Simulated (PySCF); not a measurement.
Gas-phase reaction: 5 C2H4 = 2 C3H7 (i-propyl) + C4H6 (butadiene)

Computed with PySCF and rigid-rotor harmonic-oscillator thermochemistry at 1 bar. The comparison is the NASA 1993 polynomial table, which mixes measured and estimated data. † marks an energy on the PBE0/def2-TZVP geometry and frequencies; other levels use their own. 6-31G* has spherical d functions here. Open shells (unrestricted): C3H7 (i-propyl) (multiplicity 2); the rest are closed-shell singlets. B3LYP is the form with VWN-RPA correlation. For this reaction the table lies outside the span of B3LYP, M06-2X, MP2, PBE0, r2SCAN, ωB97M-V, ωB97X-V in their largest bases here; which side is off was not settled. The harmonic model lacks anharmonicity and excited electronic states, which grow with temperature; levels with a mode under 35 cm⁻¹ are left out. Internal rotation in C3H7 (i-propyl), C4H6 (butadiene) is treated as a harmonic vibration of one conformer, which makes the entropy rough. The table's entry may be an old estimate for C3H7 (i-propyl) (not checked at source).

ΔH° and ΔS° at 298 K: table 34 kJ, -239 J/K; B3LYP/6-31G* -19 kJ, -234 J/K; B3LYP/def2-TZVP† 29 kJ, -230 J/K; BLYP/def2-TZVP† 61 kJ, -230 J/K.

**Question.** With the heat capacities included, give log10 K at 600, 800, 1000, 2000, 2500 K for each.

**Answer.** 
```csv
T (K),table,B3LYP/6-31G*,B3LYP/def2-TZVP†,BLYP/def2-TZVP†
600,-15.4,-10.4,-14.4,-17.2
800,-14.6,-10.6,-13.6,-15.7
1000,-14.1,-10.7,-13.0,-14.7
2000,-12.8,-10.5,-11.5,-12.3
2500,-12.4,-10.3,-11.0,-11.7
```
Ten kJ in ΔG° is worth 0.87 decades in K at 600 K and 0.21 at 2500 K. Holding ΔH° and ΔS° at their 298 K values would give -13.2 (table), -11.8 (B3LYP/6-31G*), -12.6 (B3LYP/def2-TZVP†) at 2500 K.
